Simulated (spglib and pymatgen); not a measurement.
Simulated powder pattern, Cu Kα1, λ = 1.54056 Å (kinematic, ideal powder, no thermal factors, no anomalous dispersion; the 14 strongest lines at most, above 1 %, up to 2θ = 90°):

```tsv
2θ (°)	I/Imax (%)
16.68	87
33.72	36
34.83	100
37.88	74
42.55	88
55.36	40
60.39	32
63.08	16
63.13	19
70.98	27
71.57	14
71.64	14
76.65	15
86.41	12
```

### Question
Which structure gives this pattern?
(A) Ce3(TaN3)2, I4/mmm (No. 139), a = b = 4.0278 Å, c = 19.8069 Å, α = β = γ = 90.00°
(B) TaNO, P2₁/c (No. 14), a = 4.9791 Å, b = 5.0412 Å, c = 5.1953 Å, α = γ = 90.00°, β = 99.56°
(C) Sc6N2O5, C2/m (No. 12), a = 9.9682 Å, b = 4.3987 Å, c = 6.9941 Å, α = γ = 90.00°, β = 98.51°
(D) ScTaN2, P6₃/mmc (No. 194), a = b = 3.0631 Å, c = 10.6231 Å, α = β = 90.00°, γ = 120.00°

### Answer
D, ScTaN2, P6₃/mmc (No. 194), a = b = 3.0631 Å, c = 10.6231 Å, α = β = 90.00°, γ = 120.00°

Other candidates: Sc6N2O5, DFT-relaxed, Materials Project mp-755813; TaNO, DFT-relaxed, Materials Project mp-4165; Ce3(TaN3)2, DFT-relaxed, Materials Project mp-867221.

Coordinates from mp-1208952 of the Materials Project (computed, not measured). (spglib and pymatgen; tolerance 0.01 Å.)
